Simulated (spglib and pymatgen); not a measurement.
A powder of YCo4B is hexagonal.

Simulated powder pattern, Cu Kα, λ = 1.54184 Å (kinematic, ideal powder, no thermal factors, no anomalous dispersion; the 18 strongest lines at most, above 1 %, up to 2θ = 90°):

```tsv
2θ (°)	I/Imax (%)
33.39	61
35.78	20
38.21	17
39.62	16
41.55	79
43.71	12
44.83	100
44.98	10.0
49.74	18
53.73	15
58.76	8.2
62.77	19
66.24	10.0
70.13	14
70.63	24
75.82	24
83.67	12
85.41	8.1
```

Question: Assign Miller indices and find the cell.

Answer: Centring P, a = 5.019 Å, b = 5.019 Å, c = 6.824 Å, α = 90.00°, β = 90.00°, γ = 120.00°. Lines: 33.39° (1 0 -1 2), 35.78° (1 1 -2 0), 38.21° (1 1 -2 1), 39.62° (0003), 41.55° (2 0 -2 0), 43.71° (2 0 -2 1), 44.83° (1 1 -2 2), 44.98° (1 0 -1 3), 49.74° (2 0 -2 2), 53.73° (0004), 58.76° (2 0 -2 3), 62.77° (2 1 -3 2), 66.24° (1 1 -2 4), 70.13° (2 0 -2 4), 70.63° (3 0 -3 2), 75.82° (2 2 -4 0), 83.67° (2 0 -2 5), 85.41° (3 1 -4 2). The structure behind the pattern has space group P6/mmm (No. 191); the lines alone need not fix it.

The structure is the DFT-relaxed one (GGA, GGA+U or r2SCAN) of Materials Project entry mp-10463. By spglib and pymatgen, symprec 0.01 Å.
